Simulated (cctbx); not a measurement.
# TbAgMo2O8 across an absorption edge

Space group C2/c (no. 15), a = 10.4160 Å, b = 10.5240 Å, c = 7.6610 Å, α = 90.00°, β = 131.43°, γ = 90.00°.

| atom | mult. | x | y | z | Ueq (Å²) |
| --- | --- | --- | --- | --- | --- |
| Tb1 | 4 | 1/2 | 0.7335 | 3/4 | 0.0135 |
| Ag1 | 4 | 1/2 | 0.2940 | 3/4 | 0.0176 |
| Mo1 | 8 | 0.3010 | 0.0023 | 0.7597 | 0.0177 |
| O1 | 8 | 0.1331 | 0.0745 | 0.6918 | 0.0403 |
| O2 | 8 | 0.5251 | 0.8973 | 0.9806 | 0.0488 |
| O3 | 8 | 0.7758 | 0.8452 | 0.8780 | 0.0320 |
| O4 | 8 | 0.3169 | 0.0789 | 0.5633 | 0.0177 |

This is a model crystal, built by substitution and not relaxed, with assumed displacement parameters.

Calculated with cctbx: free-atom f′ and f″ from the Sasaki tables, no fine structure; amplitudes in electrons.

| E (eV) | F 1 1 0 | F 1 1 1 | F 2 2 1 | F 3 1 0 |
| --- | --- | --- | --- | --- |
| 6914 | 55.7 | 38.6 | 50.7 | 237.9 |
| 7264 | 56.3 | 30.9 | 52.2 | 236.7 |
| 7394 | 56.9 | 24.5 | 53.4 | 235.9 |
| 7454 | 57.6 | 18.4 | 54.7 | 235.2 |
| 7484 | 58.1 | 13.3 | 55.7 | 234.6 |
| 7499 | 58.7 | 7.9 | 56.9 | 234.0 |
| 7506 | 59.3 | 4.2 | 57.9 | 233.5 |
| 7510 | 59.8 | 5.4 | 59.0 | 232.9 |
| 7518 | 60.1 | 24.0 | 59.0 | 233.0 |
| 7522 | 59.4 | 23.3 | 57.7 | 233.7 |
| 7529 | 58.8 | 24.1 | 56.5 | 234.2 |
| 7544 | 58.1 | 26.3 | 55.3 | 234.9 |
| 7574 | 57.4 | 29.6 | 54.0 | 235.4 |
| 7664 | 56.6 | 34.6 | 52.5 | 236.1 |
| 7914 | 55.8 | 38.5 | 51.2 | 236.3 |

**Question.** Which edge is crossed, and why do the reflections move as they do?

The L3 edge of Tb. The edge is at 7514 eV. f′ of Tb falls from -11.9 e at 7394 eV to -19.1 e at 4 eV below it, and f″ steps from 3.66 to 10.59 e across it. Over that approach |F| changes by +5 % (1 1 0), -78 % (1 1 1), +10 % (2 2 1) and -1 % (3 1 0): a reflection falls where Tb scatters in phase with the total and rises where it scatters against it; it hardly moves where the Tb term is small or cancels by symmetry. Above the edge the larger f″ enters the imaginary part, where it can add to or cancel the other atoms' f″. The structure is centrosymmetric, so Friedel mates stay equal.

Measured cost: 0.44 s on 1 thread of Arm Neoverse N1, shared host (cctbx, resonant scattering, TbAgMo2O8).
